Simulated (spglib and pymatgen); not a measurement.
This cell was written in a non-standard basis with a shifted origin.

```xyz
26
Lattice="-0.3374 -3.0999 -7.9200 5.0634 0.0000 0.0000 4.6738 -7.6343 0.0000" Properties=species:S:1:pos:R:3 pbc="T T T"
Al     3.7131    -6.4674    -2.8381
Al     6.0333    -8.2848    -6.8749
H      3.9179    -2.2139    -0.2252
H      6.4723    -5.5537    -6.2342
H      6.0534    -4.4337    -5.1674
H      3.0721    -4.8247    -4.3912
Li     8.5480   -10.4874    -7.6748
Li     6.1742    -6.8786    -4.3587
O      7.1107    -8.1113    -5.4818
O      6.6787    -5.1608    -5.3163
O      2.5984    -3.2918    -1.6881
O      7.0711    -6.7579    -2.6559
O      5.2487    -3.2319    -2.1767
O      4.3107    -7.4406    -4.1718
O      1.8361    -1.1008    -1.0212
O      7.0338    -6.4289    -0.0090
O      4.7313    -1.6850    -0.1769
O      4.7275    -6.6682    -1.4338
O      6.0170    -6.6309    -7.4768
O      3.6549    -2.2837    -4.0823
O      3.7291    -4.7938    -3.6237
O      4.4594    -8.9871    -6.3324
Si     8.5967    -8.6076    -5.0391
Si     6.2932    -7.1567    -1.2699
Si     3.7503    -3.2536    -2.7803
Si     6.1343    -2.5822    -0.9087
```

### Question
Find the space group, the conventional cell and the occupied Wyckoff positions.

### Answer
Triclinic, point group 1, Pearson symbol aP26; the primitive cell holds 26 atoms. Sites, in one of the equivalent choices of origin:

Space group P1 (No. 1); a = 5.063 Å, b = 7.644 Å, c = 8.512 Å, α = 68.55°, β = 87.73°, γ = 87.08°

| atom | site | symmetry | x | y | z |
|---|---|---|---|---|---|
| Li | 1a | 1 | 0.6841 | 0.8146 | 0.2947 |
| Li | 1a | 1 | 0.1641 | 0.1173 | 0.7134 |
| Al | 1a | 1 | 0.1617 | 0.0621 | 0.3957 |
| Al | 1a | 1 | 0.6671 | 0.0932 | 0.9054 |
| Si | 1a | 1 | 0.1766 | 0.9225 | 0.1034 |
| Si | 1a | 1 | 0.0975 | 0.5032 | 0.1490 |
| Si | 1a | 1 | 0.6418 | 0.5112 | 0.9127 |
| Si | 1a | 1 | 0.6630 | 0.9257 | 0.6275 |
| H | 1a | 1 | 0.6530 | 0.5164 | 0.2353 |
| H | 1a | 1 | 0.5309 | 0.3880 | 0.7093 |
| H | 1a | 1 | 0.1192 | 0.4790 | 0.6113 |
| H | 1a | 1 | 0.2180 | 0.3870 | 0.4766 |
| O | 1a | 1 | 0.3099 | 0.9532 | 0.2626 |
| O | 1a | 1 | 0.8632 | 0.9949 | 0.0827 |
| O | 1a | 1 | 0.2342 | 0.7030 | 0.1348 |
| O | 1a | 1 | 0.4098 | 0.4502 | 0.0506 |
| O | 1a | 1 | 0.1445 | 0.3096 | 0.3197 |
| O | 1a | 1 | 0.8555 | 0.9423 | 0.4642 |
| O | 1a | 1 | 0.8081 | 0.5832 | 0.2414 |
| O | 1a | 1 | 0.8009 | 0.0341 | 0.7370 |
| O | 1a | 1 | 0.3324 | 0.0458 | 0.9284 |
| O | 1a | 1 | 0.6569 | 0.3527 | 0.8062 |
| O | 1a | 1 | 0.9348 | 0.4831 | 0.9889 |
| O | 1a | 1 | 0.6190 | 0.7050 | 0.7483 |
| O | 1a | 1 | 0.3665 | 0.0134 | 0.5716 |
| O | 1a | 1 | 0.2507 | 0.3914 | 0.5925 |

Coordinates from mp-698018 of the Materials Project (computed, not measured). Analysis: spglib and pymatgen, 0.01 Å.
